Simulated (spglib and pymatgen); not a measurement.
Hf$_{5}$GaSn$_{3}$ in P6₃/mcm

Space group P6₃/mcm (No. 193); a = 8.5856 Å, b = 8.5856 Å, c = 5.8002 Å, α = 90.00°, β = 90.00°, γ = 120.00°

| atom | site | symmetry | x | y | z |
|---|---|---|---|---|---|
| Hf | 6g | m2m | 0.2650 | 0.2650 | 0.2500 |
| Hf | 4d | 3.2 | 0.3333 | 0.6667 | 0.0000 |
| Ga | 2b | -3.m | 0.0000 | 0.0000 | 0.0000 |
| Sn | 6g | m2m | 0.6104 | 0.6104 | 0.2500 |

**Question.** Describe the stacking of atomic layers parallel to (001) and the surface mesh of an ideal cut.

**Answer.** Surface mesh 8.586 Å × 8.586 Å, angle 120.0°, area 63.84 Å². The stacking repeats (up to a lateral shift) every 5.800 Å. Layers (atoms within 0.1 Å grouped), per mesh:

| layer | height (Å) | atoms | gap to next (Å) |
|---|---|---|---|
| 1 | 0.00 | Ga Hf2 | 1.45 |
| 2 | 1.45 | Hf3 Sn3 | 1.45 |
| 3 | 2.90 | Ga Hf2 | 1.45 |
| 4 | 4.35 | Hf3 Sn3 | 1.45 |

Structure: Materials Project mp-1189978, relaxed with DFT. By spglib and pymatgen, symprec 0.01 Å.
